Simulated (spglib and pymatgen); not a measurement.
Ta5Ga3: one structure

The cell below is in an arbitrary setting: basis, origin, orientation and order of atoms are not standard.

```yaml
crystal:
  lattice:
    - [1.58204, 4.58924, 1.58652]
    - [1.69423, 2.76188, -9.67858]
    - [-8.11007, -4.67515, 13.39116]
  atoms:
    - { symbol: Ga, position: [0.32316, 0.86104, 0.04159] }
    - { symbol: Ga, position: [0.82316, 0.19224, 0.04159] }
    - { symbol: Ga, position: [0.23876, 0.02344, 0.37279] }
    - { symbol: Ga, position: [0.73876, 0.02344, 0.37279] }
    - { symbol: Ga, position: [0.15436, 0.85464, 0.70399] }
    - { symbol: Ga, position: [0.65436, 0.18584, 0.70399] }
    - { symbol: Ta, position: [0.41328, 0.57524, 0.22183] }
    - { symbol: Ta, position: [0.76700, 0.28268, 0.92927] }
    - { symbol: Ta, position: [0.26700, 0.43364, 0.92927] }
    - { symbol: Ta, position: [0.56424, 0.47164, 0.52375] }
    - { symbol: Ta, position: [0.71052, 0.61324, 0.81631] }
    - { symbol: Ta, position: [0.21052, 0.76420, 0.81631] }
    - { symbol: Ta, position: [0.73876, 0.52344, 0.37279] }
    - { symbol: Ta, position: [0.91328, 0.01876, 0.22183] }
    - { symbol: Ta, position: [0.06424, 0.02812, 0.52375] }
    - { symbol: Ta, position: [0.23876, 0.52344, 0.37279] }
```

### Question
Reduce this cell to its standard setting and name the space group.

### Answer
Tetragonal, point group 4/mmm, Pearson symbol tI32; the primitive cell holds 16 atoms. Sites, in one of the equivalent choices of origin:

Space group I4/mcm (No. 140); a = b = 10.207 Å, c = 5.107 Å, α = β = γ = 90.00°

```csv
atom,site,symmetry,x,y,z
Ta,16k,m..,0.0755,0.2218,0.0000
Ta,4b,-42m,0.0000,0.5000,0.2500
Ga,8h,m.2m,0.3344,0.1656,0.0000
Ga,4a,422,0.0000,0.0000,0.2500
```

Structure: Materials Project mp-568376, relaxed with DFT. By spglib and pymatgen, symprec 0.01 Å.
